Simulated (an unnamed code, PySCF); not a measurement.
Spin states of F2Mo (SMILES [F][Mo][F]), each relaxed with B3LYP-D3(BJ)/def2-TZVP.
State 1 (charge 0, multiplicity 5):
```xyz
3

Mo     0.37010     0.23768     0.15498
F     -0.41404     1.19488    -1.26291
F      0.01077    -1.38508     1.03762
```
State 2 (charge 0, multiplicity 3):
```xyz
3

Mo     0.16757     0.11990     0.06009
F     -0.32359     1.31357    -1.26968
F      0.12286    -1.38600     1.13927
```

| level | energy of the multiplicity-3 state less that of the multiplicity-5 state (kJ/mol) | cost |
|---|---|---|
| SVWN5/def2-TZVPP | 60.4 | ×0.5 |
| BLYP/def2-TZVPP | 44.6 | ×2 |
| BLYP-D3(BJ)/def2-TZVPP | 44.7 | ×2 |
| BLYP-D4/def2-TZVPP | 44.7 | ×2 |
| wB97X-V/def2-TZVPP | 52.1 | ×3 |
| wB97M-V/def2-TZVPP | 65.9 | ×4 |

The rows run from 44.6 (BLYP/def2-TZVPP) to 65.9 kJ/mol (wB97M-V/def2-TZVPP). The dispersion term adds 0.1 in BLYP-D3(BJ), 0.1 in BLYP-D4. The 4 functionals in def2-TZVPP without D3 or D4 span 21.3, from BLYP to wB97M-V.

Singlets are restricted, other states unrestricted; no spin–orbit coupling, no relativity up to Kr; see below for the cores. The largest T1 diagnostic is 0.026.

Doubts at one or more of the structures used: a spin-contaminated determinant (SVWN5/def2-TZVPP, BLYP/def2-TZVPP, BLYP-D3(BJ)/def2-TZVPP, BLYP-D4/def2-TZVPP, wB97X-V/def2-TZVPP, wB97M-V/def2-TZVPP).

Codes used: unnamed code; PySCF for the dispersion terms.  In def2 rows elements past Kr take small-core potentials, without spin–orbit coupling.

Costs are rough ratios of core time to PBE/def2-TZVPP (about 30 s over the structures, on one shared machine); a dash marks a level with no comparable run of its own.
